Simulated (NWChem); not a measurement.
Species: C3H6Si; SMILES C#CC[SiH3]

Results from NWChem. Pople sets run with spherical d functions. Structure relaxed at the B3LYP/6-31G* (spherical d) level. Level: B3LYP/6-31G* with SMD (1 M gas to 1 M solution), gas-phase geometry. Reactions with the solvent are ignored.

### Question
What does the run give for solvent water? Quantities: solvation free energy (kcal/mol); cavity-dispersion-structure term (kcal/mol); dipole in solution (D).

### Answer
| Quantity | Value |
|---|---|
| solvation free energy (kcal/mol) | 0.6 |
| cavity-dispersion-structure term (kcal/mol) | 4.7 |
| dipole in solution (D) | 1.03 |
